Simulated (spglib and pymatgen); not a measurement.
A powder of CdHgSe₂ is trigonal.

Simulated powder pattern, Cu Kα, λ = 1.54184 Å (kinematic, ideal powder, no thermal factors, no anomalous dispersion; the 18 strongest lines at most, above 1 %, up to 2θ = 90°):

```csv
2θ (°),I/Imax (%)
12.44,8.0
25.00,100
25.03,33
28.95,13
41.39,48
41.42,47
48.97,16
48.98,33
49.01,16
60.00,16
66.00,13
66.04,6.6
66.07,6.6
75.49,8.1
75.51,16
75.57,8.1
80.99,7.6
81.01,7.5
```

### Question
Index the lines and give the lattice centring and cell parameters.

### Answer
Centring R, a = b = 4.3626 Å, c = 21.3499 Å, α = β = 90.00°, γ = 120.00°. Lines: 12.44° (0003), 25.00° (0 1 -1 2), 25.03° (0006), 28.95° (1 0 -1 4), 41.39° (1 1 -2 0), 41.42° (0 1 -1 8), 48.97° (2 0 -2 2), 48.98° (1 1 -2 6), 49.01° (1 0 -1 10), 60.00° (2 0 -2 8), 66.00° (1 2 -3 2), 66.04° (0 2 -2 10), 66.07° (0 1 -1 14), 75.49° (3 0 -3 0), 75.51° (1 2 -3 8), 75.57° (1 0 -1 16), 80.99° (3 0 -3 6)+(0 3 -3 6), 81.01° (2 1 -3 10). The structure behind the pattern has space group R3m, hexagonal axes (No. 160); the lines alone need not fix it.

Structure: Materials Project mp-1226733, relaxed with DFT. (spglib and pymatgen; tolerance 0.01 Å.)
